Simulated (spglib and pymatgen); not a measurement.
Ho$_{3}$(GePd)$_{4}$: orthorhombic, a = 4.1435 Å, b = 7.0545 Å, c = 13.8531 Å, α = 90.00°, β = 90.00°, γ = 90.00°.

Task: Give the spacings of the planes (-1 1 1) and (-1 0 3) and the angle between them.

Result: d(-1 1 1) = 3.460 Å, d(-1 0 3) = 3.084 Å, angle between normals 38.0°; both lie in the zone [321].

Task: Compute d for (130) and (0 3 -1) and their interplanar angle.

Result: d(130) = 2.045 Å, d(0 3 -1) = 2.318 Å, angle between normals 31.0°; both lie in the zone [-3 1 3].

Task: Compute d for (123) and (3 -1 0) and their interplanar angle.

Result: d(123) = 2.322 Å, d(3 -1 0) = 1.355 Å, angle between normals 64.9°; both lie in the zone [3 9 -7].

The structure is the DFT-relaxed one (GGA, GGA+U or r2SCAN) of Materials Project entry mp-3354. Analysis: spglib and pymatgen, 0.01 Å.
